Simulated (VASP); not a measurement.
# Bi2SO2: what each functional gives for the gap, part 2 of 3

How does the band gap of Bi2SO2 depend on the functional? The starting structure is a computed structure from the Materials Project. The atoms were first relaxed with LDA in that cell, in a run that isn't shown, and the relaxed structure is the one below. Meshes and data sets differ where the inputs say so.

VASP 6.6.1.

Results so far: LDA 0.760 eV; PBE 0.861 eV.

**4. Bands with r2SCAN**

Level of this step: r2SCAN; plane waves and PAW (Bi_d, S, O) (VASP).

r2SCAN adds the kinetic-energy density, costs more than a GGA and is run with LASPH.

INCAR reads:

```
SYSTEM = Bi2SO2
PREC = Accurate
ENCUT = 460
EDIFF = 1E-06
NELM = 100
ISMEAR = 0
SIGMA = 0.03
LREAL = .FALSE.
ALGO = Normal
METAGGA = R2SCAN
LASPH = .TRUE.
NBANDS = 73
LORBIT = 11
LWAVE = .FALSE.
LCHARG = .FALSE.
KPAR = 8
NCORE = 2
```

POSCAR reads:

```
Bi2SO2
1.0
    3.8772959500      0.0000000000      0.0000000000
    0.0000000000     11.9636884400      0.0000000000
    0.0000000000      0.0000000000      3.8426028900
Bi S O
4 2 4
Direct
    0.0808930746      0.3560691186      0.0000000000
    0.9191069254      0.6439308814      0.0000000000
    0.5808930746      0.1439308814      0.5000000000
    0.4191069254      0.8560691186      0.5000000000
    0.5000000000      0.5000000000      0.5000000000
    0.0000000000      0.0000000000      0.0000000000
    0.0590215159      0.2491246133      0.5000000000
    0.9409784841      0.7508753867      0.5000000000
    0.5590215159      0.2508753867      0.0000000000
    0.4409784841      0.7491246133      0.0000000000
```

KPOINTS reads:

```
Automatic mesh
0
Gamma
6 2 6
0 0 0
```

KPOINTS_OPT reads:

```
Line mode
8
Line-mode
Reciprocal
  0.00000000   0.00000000   0.00000000 GAMMA
  0.00000000   0.00000000   0.50000000 X

  0.00000000   0.00000000   0.50000000 X
  0.50000000   0.00000000   0.50000000 S

  0.50000000   0.00000000   0.50000000 S
  0.50000000   0.00000000   0.00000000 Y

  0.50000000   0.00000000   0.00000000 Y
  0.00000000   0.00000000   0.00000000 GAMMA

  0.00000000   0.00000000   0.00000000 GAMMA
  0.00000000   0.50000000   0.00000000 Z

  0.00000000   0.50000000   0.00000000 Z
  0.00000000   0.50000000   0.50000000 U

  0.00000000   0.50000000   0.50000000 U
  0.50000000   0.50000000   0.50000000 R

  0.50000000   0.50000000   0.50000000 R
  0.50000000   0.50000000   0.00000000 T

  0.50000000   0.50000000   0.00000000 T
  0.00000000   0.50000000   0.00000000 Z

  0.50000000   0.00000000   0.00000000 Y
  0.50000000   0.50000000   0.00000000 T

  0.00000000   0.50000000   0.50000000 U
  0.00000000   0.00000000   0.50000000 X

  0.50000000   0.00000000   0.50000000 S
  0.50000000   0.50000000   0.50000000 R
```

PAW data sets: Bi_d, S and O (PBE family, release 64).

On the command line:

```bash
$ mpirun -np 16 vasp_std
```

The log of the run:

```text
[banner, memory and clock lines left out]
running   16 mpi-ranks, on    1 nodes
[...]
|                                                                             |
|               ----> ADVICE to this user running VASP <----                  |
|                                                                             |
|     You enforced a specific xc type in the INCAR file but a different       |
|     [... a line on the potential file left out ...]
|     I HOPE YOU KNOW WHAT YOU ARE DOING!                                     |
|                                                                             |

 LDA part: xc-table for (None), standard interpolation
 POSCAR, INCAR and KPOINTS ok, starting setup
[...]
entering main loop
       N       E                     dE             d eps       ncg     rms          rms(c)
DAV:   1     0.966367336557E+03    0.96637E+03   -0.42184E+04  4712   0.149E+03
DAV:   2    -0.104568649631E+03   -0.10709E+04   -0.99294E+03  4800   0.457E+02
[...]
DAV:  14    -0.284399529916E+03   -0.51179E-06   -0.32231E-05  5824   0.234E-02    0.128E-02
DAV:  15    -0.284399530199E+03   -0.28335E-06   -0.30217E-06  4551   0.103E-02
   1 F= -.28439953E+03 E0= -.28439953E+03  d E =-.110891E-20
 Start KPOINTS_OPT (optional k-point list driver)
k-point batch [1-32\96]
       N       E                     dE             ncg
DAV:   1     0.186234057761E+05   -0.43590E+05     4704
DAV:   2    -0.153628857799E+05   -0.33986E+05     4736
DAV:   3    -0.216530856315E+05   -0.62902E+04     5379
DAV:   4    -0.220571458679E+05   -0.40406E+03     5464
[...]
DAV:   8    -0.220731539974E+05   -0.24191E-03     6765
DAV:   9    -0.220731540011E+05   -0.36613E-05     4152
DAV:  10    -0.220731540018E+05   -0.69727E-06     3335
[...]
k-point batch [65-96\96]
       N       E                     dE             ncg
DAV:   1     0.184420606164E+05   -0.55336E+05     4680
DAV:   2    -0.153906343292E+05   -0.33833E+05     4720
DAV:   3    -0.216863728696E+05   -0.62957E+04     5392
DAV:   4    -0.220920710269E+05   -0.40570E+03     5462
[...]
DAV:   8    -0.221082020349E+05   -0.25988E-03     6824
DAV:   9    -0.221082020390E+05   -0.41202E-05     4216
DAV:  10    -0.221082020396E+05   -0.65298E-06     3264
```

Run time: 7.6 min. Hardware: 16 MPI ranks of AMD EPYC 7R43, shared host; peak memory 5.8 GiB; 2 h of CPU time.

OUTCAR, selected parts (step 4):

```text
  Total        0.4227092      0.4913400      0.4415052      0.0000000      0.0000000      0.0000000
  in kB        3.7995552      4.4164485      3.9685044      0.0000000      0.0000000      0.0000000
  external PRESSURE =       4.0615027 kB  Pullay stress =       0.0000000 kB

 POSITION                                       TOTAL-FORCE (eV/Angst)
 -----------------------------------------------------------------------------------
      0.31365      4.25990      0.00000         0.045532      0.083101      0.000000
      3.56365      7.70379      0.00000        -0.045532     -0.083101      0.000000
      2.25229      1.72194      1.92130         0.045532     -0.083101      0.000000
      1.62500     10.24174      1.92130        -0.045532      0.083101      0.000000
      1.93865      5.98184      1.92130        -0.000000     -0.000000      0.000000
      0.00000      0.00000      0.00000        -0.000000     -0.000000      0.000000
      0.22884      2.98045      1.92130        -0.039432     -0.003484      0.000000
      3.64845      8.98324      1.92130         0.039432      0.003484      0.000000
      2.16749      3.00139      0.00000        -0.039432      0.003484     -0.000000
      1.70980      8.96229      0.00000         0.039432     -0.003484      0.000000
 -----------------------------------------------------------------------------------
    total drift:                               -0.000000     -0.000000     -0.000000

  FREE ENERGIE OF THE ION-ELECTRON SYSTEM (eV)
  ---------------------------------------------------
  free  energy   TOTEN  =      -284.3995301994 eV

  energy  without entropy=     -284.3995301994  energy(sigma->0) =     -284.39953020

[... 2 parts as in an earlier step ...]

[... 1 further part left out ...]
[key lines of the parts left out:]
E-fermi :   6.6706
```

r2SCAN gives a least gap of 1.192 eV, and a least direct gap of 1.568 eV. The least gap is +0.432 eV from that of LDA.

**5. Bands with TB-mBJ**

TB-mBJ is a local potential fitted to gaps: it costs far less than a hybrid but gives no energy. Its energies, forces and stress mean nothing.

INCAR, as its differences from that of step 4:

```diff
@@ -4,3 +4,3 @@
 EDIFF = 1E-06
-NELM = 100
+NELM = 150
 ISMEAR = 0
@@ -9,3 +9,3 @@
 ALGO = Normal
-METAGGA = R2SCAN
+METAGGA = MBJ
 LASPH = .TRUE.
```

POSCAR is that of step 4.

KPOINTS is that of step 4.

KPOINTS_OPT is that of step 4.

On the command line:

```bash
$ mpirun -np 16 vasp_std
```

The log of the run:

```text
[banner, memory and clock lines left out]
running   16 mpi-ranks, on    1 nodes
[...]
[... a notice as in an earlier step ...]

 LDA part: xc-table for (None), standard interpolation
 POSCAR, INCAR and KPOINTS ok, starting setup
[...]
entering main loop
       N       E                     dE             d eps       ncg     rms          rms(c)
DAV:   1     0.608740194606E+04    0.60874E+04   -0.41135E+04  4696   0.145E+03
DAV:   2     0.505178048102E+04   -0.10356E+04   -0.96095E+03  4768   0.442E+02
DAV:   3     0.485951974973E+04   -0.19226E+03   -0.18106E+03  5356   0.188E+02
DAV:   4     0.484675581518E+04   -0.12764E+02   -0.12587E+02  5503   0.498E+01
[...]
DAV:  77     0.485900504748E+04   -0.53841E-05   -0.28427E-11  2351   0.251E-05    0.630E-05
DAV:  78     0.485900502959E+04   -0.17890E-04   -0.47000E-11  2351   0.325E-05    0.236E-05
DAV:  79     0.485900502972E+04    0.13618E-06   -0.20132E-11  2351   0.263E-05
   1 F= 0.48590050E+04 E0= 0.48590050E+04  d E =-.190170E-16
 Start KPOINTS_OPT (optional k-point list driver)
k-point batch [1-32\96]
       N       E                     dE             ncg
DAV:   1     0.195596150023E+05   -0.42654E+05     4720
DAV:   2    -0.136527985115E+05   -0.33212E+05     4752
DAV:   3    -0.198171129360E+05   -0.61643E+04     5435
DAV:   4    -0.202069691999E+05   -0.38986E+03     5544
[...]
DAV:   9    -0.202303856151E+05   -0.29676E-04     5952
DAV:  10    -0.202303856167E+05   -0.15192E-05     3984
DAV:  11    -0.202303856170E+05   -0.39164E-06     3432
[...]
k-point batch [65-96\96]
       N       E                     dE             ncg
DAV:   1     0.193971956647E+05   -0.54381E+05     4704
DAV:   2    -0.137039217114E+05   -0.33101E+05     4752
DAV:   3    -0.198476571440E+05   -0.61437E+04     5392
DAV:   4    -0.202379203610E+05   -0.39026E+03     5511
[...]
DAV:   9    -0.202621186568E+05   -0.28509E-04     5920
DAV:  10    -0.202621186583E+05   -0.15092E-05     3928
DAV:  11    -0.202621186587E+05   -0.38564E-06     3360
```

Wall time 7 min (16 MPI ranks); peak memory 6.4 GiB.

Parts of OUTCAR (step 5):

```text
  Total     -318.9860927   -319.1443674   -319.1614227      0.0000000      0.0000000      0.0000000
  in kB    -2867.2316385  -2868.6543026  -2868.8076052      0.0000000      0.0000000      0.0000000
  external PRESSURE =   -2868.2311821 kB  Pullay stress =       0.0000000 kB

 POSITION                                       TOTAL-FORCE (eV/Angst)
 -----------------------------------------------------------------------------------
      0.31365      4.25990      0.00000         0.231556      0.657560      0.000000
      3.56365      7.70379      0.00000        -0.231556     -0.657560     -0.000000
      2.25229      1.72194      1.92130         0.231556     -0.657560      0.000000
      1.62500     10.24174      1.92130        -0.231556      0.657560     -0.000000
      1.93865      5.98184      1.92130         0.000000      0.000000      0.000000
      0.00000      0.00000      0.00000         0.000000      0.000000      0.000000
      0.22884      2.98045      1.92130         0.257434      0.005892      0.000000
      3.64845      8.98324      1.92130        -0.257434     -0.005892      0.000000
      2.16749      3.00139      0.00000         0.257434     -0.005892      0.000000
      1.70980      8.96229      0.00000        -0.257434      0.005892      0.000000
 -----------------------------------------------------------------------------------
    total drift:                               -0.000000      0.000000     -0.000000

  FREE ENERGIE OF THE ION-ELECTRON SYSTEM (eV)
  ---------------------------------------------------
  free  energy   TOTEN  =      4859.0050297224 eV

  energy  without entropy=     4859.0050297224  energy(sigma->0) =     4859.00502972

[... 2 parts as in an earlier step ...]

[... 1 further part left out ...]
[key lines of the parts left out:]
E-fermi :   7.0238
```

TB-mBJ gives a least gap of 1.596 eV, and a least direct gap of 1.989 eV. The least gap is +0.837 eV from that of LDA.

**6. Bands with LDA + spin-orbit coupling**

Spin-orbit coupling is switched on in this step.

INCAR reads:

```
SYSTEM = Bi2SO2
PREC = Accurate
ENCUT = 460
EDIFF = 1E-06
NELM = 100
ISMEAR = 0
SIGMA = 0.03
LREAL = .FALSE.
ALGO = Normal
GGA = CA
LNONCOLLINEAR = .TRUE.
MAGMOM = 0 0 0 0 0 0 0 0 0 0 0 0 0 0 0 0 0 0 0 0 0 0 0 0 0 0 0 0 0 0
NBANDS = 118
GGA_COMPAT = .FALSE.
LASPH = .TRUE.
LSORBIT = .TRUE.
LORBIT = 11
LWAVE = .FALSE.
LCHARG = .FALSE.
KPAR = 8
NCORE = 2
```

POSCAR is that of step 5.

KPOINTS is that of step 5.

KPOINTS_OPT is that of step 5.

PAW data sets: Bi_d, S and O (LDA family, release 64).

On the command line:

```bash
$ mpirun -np 16 vasp_ncl
```

The log of the run:

```text
[... set-up lines as in an earlier step ...]
 entering main loop
       N       E                     dE             d eps       ncg     rms          rms(c)
DAV:   1     0.131073098866E+04    0.13107E+04   -0.41772E+04  7552   0.182E+03
DAV:   2     0.193619502512E+03   -0.11171E+04   -0.10789E+04  7728   0.539E+02
DAV:   3    -0.456832801137E+02   -0.23930E+03   -0.22357E+03  8544   0.247E+02
DAV:   4    -0.696101436705E+02   -0.23927E+02   -0.23193E+02  9144   0.742E+01
[...]
DAV:  14    -0.627204806453E+02    0.79131E-05   -0.11211E-05  9640   0.219E-02    0.155E-02
DAV:  15    -0.627204782504E+02    0.23948E-05   -0.10191E-05  7416   0.143E-02    0.336E-03
DAV:  16    -0.627204782126E+02    0.37871E-07   -0.11924E-06  5736   0.559E-03
   1 F= -.62720478E+02 E0= -.62720478E+02  d E =-.138238E-23  mag=    -0.0000    -0.0000     0.0000
 Start KPOINTS_OPT (optional k-point list driver)
k-point batch [1-32\96]
       N       E                     dE             ncg
DAV:   1     0.230336648604E+05   -0.37249E+05     7552
DAV:   2    -0.122992515126E+05   -0.35333E+05     7640
DAV:   3    -0.197669780839E+05   -0.74677E+04     8574
DAV:   4    -0.205190516657E+05   -0.75207E+03     9160
[...]
DAV:   9    -0.205556925276E+05   -0.35832E-04     9146
DAV:  10    -0.205556925290E+05   -0.13952E-05     5968
DAV:  11    -0.205556925293E+05   -0.30364E-06     5378
[...]
k-point batch [65-96\96]
       N       E                     dE             ncg
DAV:   1     0.229263730238E+05   -0.48496E+05     7552
DAV:   2    -0.123915441300E+05   -0.35318E+05     7640
DAV:   3    -0.198063340221E+05   -0.74148E+04     8584
DAV:   4    -0.205547643490E+05   -0.74843E+03     9216
[...]
DAV:   9    -0.205897694941E+05   -0.41718E-04     9304
DAV:  10    -0.205897694958E+05   -0.17212E-05     5968
DAV:  11    -0.205897694962E+05   -0.31579E-06     5648
```

Run time: 7.1 min. Hardware: 16 MPI ranks; peak memory 13 GiB; 1.9 h of CPU time.

OUTCAR, selected parts (step 6):

```text
  Total       -3.9498100     -3.6732460     -3.9823640      0.0000000      0.0000000      0.0000000
  in kB      -35.5031789    -33.0172611    -35.7957924      0.0000000      0.0000000      0.0000000
  external PRESSURE =     -34.7720775 kB  Pullay stress =       0.0000000 kB

 POSITION                                       TOTAL-FORCE (eV/Angst)
 -----------------------------------------------------------------------------------
      0.31365      4.25990      0.00000         0.034649      0.092148     -0.000000
      3.56365      7.70379      0.00000        -0.034649     -0.092148      0.000000
      2.25229      1.72194      1.92130         0.034649     -0.092148     -0.000000
      1.62500     10.24174      1.92130        -0.034649      0.092148      0.000000
      1.93865      5.98184      1.92130         0.000000      0.000000      0.000000
      0.00000      0.00000      0.00000         0.000000      0.000000      0.000000
      0.22884      2.98045      1.92130        -0.010839     -0.001945      0.000000
      3.64845      8.98324      1.92130         0.010839      0.001945      0.000000
      2.16749      3.00139      0.00000        -0.010839      0.001945      0.000000
      1.70980      8.96229      0.00000         0.010839     -0.001945     -0.000000
 -----------------------------------------------------------------------------------
    total drift:                                0.000000      0.000000      0.000000

  FREE ENERGIE OF THE ION-ELECTRON SYSTEM (eV)
  ---------------------------------------------------
  free  energy   TOTEN  =       -62.7204782126 eV

  energy  without entropy=      -62.7204782126  energy(sigma->0) =      -62.72047821

 magnetization (x)
# of ion       s       p       d       tot
------------------------------------------
    1        0.000   0.000   0.000   0.000
    2        0.000   0.000   0.000   0.000
    3        0.000   0.000   0.000   0.000
    4        0.000   0.000   0.000   0.000
    5        0.000   0.000   0.000   0.000
    6        0.000   0.000   0.000   0.000
    7        0.000   0.000   0.000   0.000
    8        0.000   0.000   0.000   0.000
    9        0.000   0.000   0.000   0.000
   10        0.000   0.000   0.000   0.000
--------------------------------------------------
tot          0.000   0.000   0.000   0.000

 magnetization (y)
# of ion       s       p       d       tot
------------------------------------------
    1        0.000   0.000   0.000   0.000
    2        0.000   0.000   0.000   0.000
    3        0.000   0.000   0.000   0.000
    4        0.000   0.000   0.000   0.000
    5        0.000   0.000   0.000   0.000
    6        0.000   0.000   0.000   0.000
    7        0.000   0.000   0.000   0.000
    8        0.000   0.000   0.000   0.000
    9        0.000   0.000   0.000   0.000
   10        0.000   0.000   0.000   0.000
--------------------------------------------------
tot          0.000   0.000   0.000   0.000

 magnetization (z)
# of ion       s       p       d       tot
------------------------------------------
    1        0.000  -0.000   0.000   0.000
    2        0.000  -0.000   0.000   0.000
    3       -0.000   0.000  -0.000  -0.000
    4       -0.000   0.000  -0.000  -0.000
    5       -0.000  -0.000   0.000  -0.000
    6        0.000   0.000   0.000   0.000
    7       -0.000   0.000   0.000   0.000
    8       -0.000   0.000   0.000   0.000
    9        0.000  -0.000   0.000  -0.000
   10        0.000  -0.000   0.000  -0.000
--------------------------------------------------
tot          0.000   0.000   0.000   0.000

[... 1 part as in an earlier step ...]

[... 2 further parts left out ...]
[key lines of the parts left out:]
E-fermi :   6.6014
```

LDA + spin-orbit coupling gives a least gap of 0.580 eV, and a least direct gap of 0.912 eV. The least gap is -0.180 eV from that of LDA.

(Continued in part 3 of 3.)

[Lines on the potential files, build, host, timing and source positions are cut from VASP's logs without a mark.]

[Logs are printed without paths, hosts, clocks, repeated set-up lines and the standing remarks that a program may print on its own settings, such as how far it seeks lower states.]

[Hosts, paths, dates, database ids (printed as entryN), source tags and the programs' standing remarks are cut or masked in the printed files.]
